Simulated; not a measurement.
One thermal frame of composition Cu11Sn, cell Cu44Sn4, first heated far above this temperature, then brought to it [in the run: it was liquid; mean temperature 1534 K (target 1500 K); density 7.51 g/cm³, volume +8 % from the start cell's; mean pressure 0.9 GPa against a target of 0], 1500 K, computed (plane waves, PAW) at several levels on the same positions and k-sampling (one point, (1/4, 1/4, 1/4)); no spin polarisation or spin-orbit coupling.

The frame comes from MD with PBE. The base level is PBE (cutoff 420 eV), whose static pressure on this k-sampling is -1.5 GPa. On the run's last frame a denser k-mesh moved the forces by 0.048 eV/Å rms, the static pressure by 0.09 GPa and the free energy by 0 meV/atom, which is about how far such values are converged. That check is the base level's. Differences between levels on one k-sampling err less than the absolute values. Cutoffs of the other levels: 500 eV for r2SCAN, the files' default (420 eV for most) otherwise. Volume per atom 15.06 Å³.

```json
[
 {"level": "PBE", "static pressure less the base's (GPa)": "0", "rms force change from the base (eV/Å)": "0", "cost": "(base)"},
 {"level": "r2SCAN", "static pressure less the base's (GPa)": "___", "rms force change from the base (eV/Å)": "___", "cost": "roughly 2.4 core-minutes"},
 {"level": "PBEsol", "static pressure less the base's (GPa)": "___", "rms force change from the base (eV/Å)": "___", "cost": "very roughly 50 core-seconds"},
 {"level": "LDA", "static pressure less the base's (GPa)": "___", "rms force change from the base (eV/Å)": "___", "cost": "roughly 50 core-seconds"}
]
```

Task: Complete the blanks.

Result: 
- r2SCAN, static pressure less the base's (GPa): -4.3
- r2SCAN, rms force change from the base (eV/Å): 0.08
- PBEsol, static pressure less the base's (GPa): -5.8
- PBEsol, rms force change from the base (eV/Å): 0.07
- LDA, static pressure less the base's (GPa): -9.9
- LDA, rms force change from the base (eV/Å): 0.16

The program is an electronic-structure code.
